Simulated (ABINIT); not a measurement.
# A self-consistent single point of HfO2 (Fm-3m, 3 atoms in the cell) with ABINIT

Method of the run: PBE, norm-conserving pseudopotentials (PseudoDojo nc-sr-05 PBE standard) (plane waves; ABINIT 10.0.3).

The input file:

```
# HfO2, PseudoDojo nc-sr-05 PBE standard
pp_dirpath "./"
pseudos "Hf.upf, O.upf"
acell 6.7928415020 6.7928415020 6.7928415020
rprim
         0.0000000000    0.7071067812    0.7071067812
         0.7071067812   -0.0000000000    0.7071067812
         0.7071067812    0.7071067812   -0.0000000000
natom 3
ntypat 2
znucl 72 8
typat 1 2 2
xcart
         0.0000000000    0.0000000000    0.0000000000
         2.4016321448    2.4016321448    2.4016321448
         7.2048964344    7.2048964344    7.2048964344
ecut 84 Ry
occopt 3
tsmear 0.00073499
nband 17
kptopt 1
ngkpt 9 9 9
nshiftk 1
shiftk 0 0 0
nstep 80
tolvrs 1.0e-10
prtwf 0
prtden 0
prtvol 1
enunit 2
```

Output, abridged:

```
 Symmetries : space group Fm -3 m (#225); Bravais cF (face-center cubic)

 -outvars: echo values of preprocessed input variables --------
            acell      6.7928415020E+00  6.7928415020E+00  6.7928415020E+00 Bohr
             ecut      4.20000000E+01 Hartree
           enunit           2
              ixc     -101130
         kptrlatt        9    0    0      0    9    0      0    0    9
          kptrlen      6.11355735E+01
            natom           3
            nband          17
            ngfft          40      40      40
             nkpt          35
            nstep          80
             nsym          48
           ntypat           2
           occopt           3
            rprim      0.0000000000E+00  7.0710678120E-01  7.0710678120E-01
                       7.0710678120E-01 -0.0000000000E+00  7.0710678120E-01
                       7.0710678120E-01  7.0710678120E-01 -0.0000000000E+00
          spgroup         225
           tolvrs      1.00000000E-10
           tsmear      7.34990000E-04 Hartree
            typat      1  2  2
             xred      0.0000000000E+00  0.0000000000E+00  0.0000000000E+00
                       2.5000000000E-01  2.5000000000E-01  2.5000000000E-01
                       7.5000000000E-01  7.5000000000E-01  7.5000000000E-01
            znucl       72.00000    8.00000

== DATASET  1 ==================================================================

 Real(R)+Recip(G) space primitive vectors, cartesian coordinates (Bohr,Bohr^-1):
 R(1)=  0.0000000  4.8032643  4.8032643  G(1)= -0.1040959  0.1040959  0.1040959
 R(2)=  4.8032643  0.0000000  4.8032643  G(2)=  0.1040959 -0.1040959  0.1040959
 R(3)=  4.8032643  4.8032643  0.0000000  G(3)=  0.1040959  0.1040959 -0.1040959
 Unit cell volume ucvol=  2.2163556E+02 bohr^3
 Angles (23,13,12)=  6.00000000E+01  6.00000000E+01  6.00000000E+01 degrees

 getcut: wavevector=  0.0000  0.0000  0.0000  ngfft=  40  40  40
         ecut(hartree)=     42.000   => boxcut(ratio)=   2.01845

12 -101130 3 -1 1656                          pspcod,pspxc,lmax,lloc,mmax
     nproj     2     2     2     2

12 -101130 2 -1 936                           pspcod,pspxc,lmax,lloc,mmax
     nproj     2     2     1     0

   8.24045224E+02                                ecore*ucvol(ha*bohr**3)

_setup2: Arith. and geom. avg. npw (full set) are    2881.672    2881.656

--- !BeginCycle
solver: {iscf: 7, nstep: 80, nline: 4, wfoptalg: 0, }
tolerances: {tolvrs: 1.00E-10, }
...

     iter   Etot(hartree)      deltaE(h)  residm     vres2
 ETOT  1  -89.388474788934    -8.939E+01 1.438E-01 1.322E+03
 ETOT  2  -89.133017886858     2.555E-01 9.697E-02 2.264E+03
 ETOT  3  -89.697828713705    -5.648E-01 1.193E-02 3.577E+01
 ETOT  4  -89.704990840843    -7.162E-03 8.702E-03 1.810E+00
 ETOT  5  -89.705229217117    -2.384E-04 1.195E-03 1.843E-01
 ETOT  6  -89.705275283080    -4.607E-05 3.797E-03 1.102E-02
 ETOT  7  -89.705277791345    -2.508E-06 7.010E-04 5.111E-06
 ETOT  8  -89.705277792110    -7.657E-10 9.439E-04 1.444E-06
 ETOT  9  -89.705277792350    -2.398E-10 3.193E-04 6.754E-08
 ETOT 10  -89.705277792369    -1.852E-11 4.599E-04 4.071E-10
 ETOT 11  -89.705277792370    -1.108E-12 1.351E-04 4.343E-12

 At SCF step   11       vres2   =  4.34E-12 < tolvrs=  1.00E-10 =>converged.

 Cartesian components of stress tensor (hartree/bohr^3)
  sigma(1 1)=  1.50253237E-05  sigma(3 2)=  0.00000000E+00
  sigma(2 2)=  1.50253237E-05  sigma(3 1)=  0.00000000E+00
  sigma(3 3)=  1.50253237E-05  sigma(2 1)=  0.00000000E+00

 ----iterations are completed or convergence reached----

 reduced coordinates (array xred) for    3 atoms
       0.000000000000      0.000000000000      0.000000000000
       0.250000000000      0.250000000000      0.250000000000
       0.750000000000      0.750000000000      0.750000000000
 cartesian forces (eV/Angstrom) at end:
    1     -0.00000000000000    -0.00000000000000     0.00000000000000
    2      0.00000000000000     0.00000000000000    -0.00000000000000
    3      0.00000000000000     0.00000000000000    -0.00000000000000
 frms,max,avg= 2.6020858E-27 5.7653031E-27   0.000E+00  0.000E+00  0.000E+00 e/A
 length scales=  6.792841502000  6.792841502000  6.792841502000 bohr
              =  3.594616904423  3.594616904423  3.594616904423 angstroms
 Fermi (or HOMO) energy (hartree) =   0.36300   Average Vxc (hartree)=  -0.44513
 Eigenvalues (hartree) for nkpt=  35  k points:
 kpt#   1, nband= 17, wtk=  0.00137, kpt=  0.0000  0.0000  0.0000 (reduced coord)
  -1.95314   -0.79446   -0.79446   -0.79446   -0.38915   -0.27816    0.10061    0.10061
   0.10061    0.27265    0.27265    0.27265    0.43894    0.43894    0.50813    0.67498
   0.67498
      occupation numbers for kpt#   1
   2.00000    2.00000    2.00000    2.00000    2.00000    2.00000    2.00000    2.00000
   2.00000    2.00000    2.00000    2.00000    0.00000    0.00000    0.00000    0.00000
   0.00000
 prteigrs : prtvol=0 or 1, do not print more k-points.

 Fermi (or HOMO) energy (eV) =   9.87774   Average Vxc (eV)= -12.11266
 Eigenvalues (   eV  ) for nkpt=  35  k points:
 kpt#   1, nband= 17, wtk=  0.00137, kpt=  0.0000  0.0000  0.0000 (reduced coord)
 -53.14760  -21.61848  -21.61848  -21.61848  -10.58945   -7.56904    2.73762    2.73762
   2.73762    7.41918    7.41918    7.41918   11.94417   11.94417   13.82693   18.36705
  18.36705
 prteigrs : prtvol=0 or 1, do not print more k-points.

--- !EnergyTerms
comment             : Components of total free energy in Hartree
kinetic             :  3.66902272423093E+01
hartree             :  1.39089294024593E+01
xc                  : -2.27174877671884E+01
Ewald energy        : -6.76492306428963E+01
psp_core            :  3.71801896630593E+00
local_psp           : -5.11977048902413E+01
non_local_psp       : -2.45803010311819E+00
internal            : -8.97052777923698E+01
'-kT*entropy'       :  7.52639330014862E-16
total_energy        : -8.97052777923698E+01
total_energy_eV     : -2.44100474827611E+03
band_energy         : -7.75338734734042E+00
...

-Cartesian components of stress tensor (GPa)         [Pressure= -4.4206E-01 GPa]
- sigma(1 1)=  4.42060210E-01  sigma(3 2)=  0.00000000E+00
- sigma(2 2)=  4.42060210E-01  sigma(3 1)=  0.00000000E+00
- sigma(3 3)=  4.42060210E-01  sigma(2 1)=  0.00000000E+00

 Calculation completed.
```

The run converged in 11 iterations.

The starting cell has typed, rounded lattice constants, without a prior relaxation at this level. Its lattice was rescaled by a random factor within 2.5 % of one.

Cost on one core of a shared machine: roughly 2 min.
